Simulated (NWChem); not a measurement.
A series in which one site is exchanged, each optimised at PBE0/def2-SVP with NWChem, gas phase unless a solvent is named. This build's default masses of Se (78.918 u) and Br (79.917 u) are each other's, which moves their modes by up to 0.6 %. Some are not confirmed as minima by frequencies. def2 effective core potentials on I; no spin-orbit coupling.

A: C=C(Br)I (C$_{2}$H$_{2}$BrI; site = I)
B: C=CBr (C$_{2}$H$_{3}$Br; site = H)
C: C=C(Cl)Br (C₂H₂BrCl; site = Cl)
D: C=C(Br)Br (C2H2Br2; site = Br)

```
quantity                                                 A  B     C     D
----------------------------------------------------  ----  -  ----  ----
dipole (D), PBE0/def2-SVP                             1.12  …  1.21  1.19
orbital gap (eV), PBE0/def2-SVP                       5.85  …  6.95  6.82
static polarisability, B3LYP/def2-SVPD (bohr³)        82.9  …  61.8  69.4
lowest singlet excitation, B3LYP/def2-SVPD, TDA (eV)  4.18  …  5.28  4.95
```

**Question.** Complete the blanks.

**Answer.** 
- dipole (D), PBE0/def2-SVP, B: 1.34
- orbital gap (eV), PBE0/def2-SVP, B: 7.16
- static polarisability, B3LYP/def2-SVPD (bohr³), B: 48.4
- lowest singlet excitation, B3LYP/def2-SVPD, TDA (eV), B: 5.81
